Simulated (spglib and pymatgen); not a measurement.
**ScSb$_{3}$Pb$_{4}$O$_{13}$: one structure**

```cif
data_O39Pb12Sb9Sc3
_chemical_formula_sum 'Sc3 Sb9 Pb12 O39'
_space_group_name_H-M_alt 'R3m :H'
_space_group_IT_number 160
_space_group_name_Hall 'R 3 -2"'
_cell_length_a 7.57931
_cell_length_b 7.57931
_cell_length_c 18.56108
_cell_angle_alpha 90.000
_cell_angle_beta 90.000
_cell_angle_gamma 120.000
loop_
_atom_site_label
_atom_site_type_symbol
_atom_site_symmetry_multiplicity
_atom_site_Wyckoff_symbol
_atom_site_fract_x
_atom_site_fract_y
_atom_site_fract_z
_atom_site_occupancy
Sc1 Sc 3 a 0.00000 0.00000 0.49950 1
Sb1 Sb 9 b 0.16625 0.33250 0.33320 1
Pb1 Pb 3 a 0.00000 0.00000 0.99930 1
Pb2 Pb 9 b 0.33527 0.16763 0.16703 1
O1 O 9 b 0.19658 0.39317 0.22897 1
O2 O 9 b 0.40177 0.20088 0.02263 1
O3 O 9 b 0.06373 0.53187 0.10387 1
O4 O 9 b 0.26250 0.13125 0.31140 1
O5 O 3 a 0.00000 0.00000 0.12400 1
```

Treat the ions as point charges Sc +3, Sb +5, Pb +2, O -2: what are the Madelung potentials and the lattice sum per formula unit?

Ewald energy -817.93 eV per ScSb3Pb4O13 (-78918 kJ/mol). Potentials: Sc (3a) -36.03 V, Sb (9b) -50.56 V, Pb (3a) -19.96 V, Pb (9b) -20.62 V, O (9b at 0.197, 0.393, 0.229) 22.32 V, O (9b at 0.402, 0.201, 0.023) 25.40 V, O (9b at 0.064, 0.532, 0.104) 22.31 V, O (9b at 0.263, 0.131, 0.311) 25.64 V, O (3a) 15.83 V (zero of potential: the cell average). This is the point-charge term alone, without repulsion, polarisation or covalency.

The structure is the DFT-relaxed one (GGA, GGA+U or r2SCAN) of Materials Project entry mp-1219278. (spglib and pymatgen; tolerance 0.01 Å.)
